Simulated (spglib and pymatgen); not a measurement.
# Li$_{2}$V$_{3}$SnO$_{8}$: one structure

An unreduced description of a crystal follows.

```
Li2V3SnO8
1.0
   -2.98170     5.22280     0.00000
    0.00000   -10.44561     0.00000
   -0.02183     0.00000     9.83149
Li O Sn V
4 16 2 6
Cartesian
 -2.52936  -2.08469   5.29898
 -2.47168  -5.54741   1.34180
 -2.48259   1.42190   6.25755
 -2.51845  -2.04082   0.38323
 -1.09061  -2.90258   9.15390
 -1.14924  -4.77756   6.82286
 -2.56366  -2.14318   2.21484
 -0.98560  -8.13687   9.13227
 -2.53008  -3.74554   4.27945
 -1.13832   0.65207   1.90711
 -0.85746  -4.56238   1.91301
 -2.40945   1.50442   4.20178
 -2.43824   2.97830   1.85795
 -1.07969  -1.22292   4.23816
 -2.44915   3.34181   6.77370
 -2.42036  -5.62993   9.11753
 -0.86838   0.43689   6.82876
 -0.97469  -6.43424   4.21653
 -2.54100  -0.37996   9.19520
 -2.57458  -1.98232   7.13058
 -2.50892   1.40519   0.38716
 -2.51983  -5.53069   5.30291
 -0.96809  -2.96212   3.12523
 -1.07848  -6.37052   7.98887
 -1.06756  -8.20059   3.07313
 -2.51207  -0.30371   3.15080
 -2.52299  -3.82179   8.06654
 -0.97901  -1.16338   8.04098
```

Task: Reduce this cell to its standard setting and name the space group.

Result: Monoclinic, point group m, Pearson symbol mS56; the primitive cell holds 28 atoms. Sites, in one of the equivalent choices of origin:

Space group Cc (No. 9); a = 5.963 Å, b = 10.446 Å, c = 9.832 Å, α = γ = 90.00°, β = 90.13°

```
atom  site  symmetry       x       y       z
----  ----  --------  ------  ------  ------
Li      4a         1  0.4959  0.1664  0.3953
Li      4a         1  0.0041  0.0021  0.4928
V       4a         1  0.2598  0.0876  0.7192
V       4a         1  0.0020  0.1684  0.2113
V       4a         1  0.2431  0.4139  0.2139
Sn      4a         1  0.0025  0.3320  0.4924
O       4a         1  0.2438  0.0815  0.1029
O       4a         1  0.4901  0.0174  0.8428
O       4a         1  0.4844  0.1585  0.6044
O       4a         1  0.0110  0.0077  0.8065
O       4a         1  0.2614  0.5804  0.1007
O       4a         1  0.2721  0.2401  0.8378
O       4a         1  0.2250  0.2607  0.3372
O       4a         1  0.0046  0.1611  0.5965
```

Coordinates from mp-776870 of the Materials Project (computed, not measured). Analysis: spglib and pymatgen, 0.01 Å.
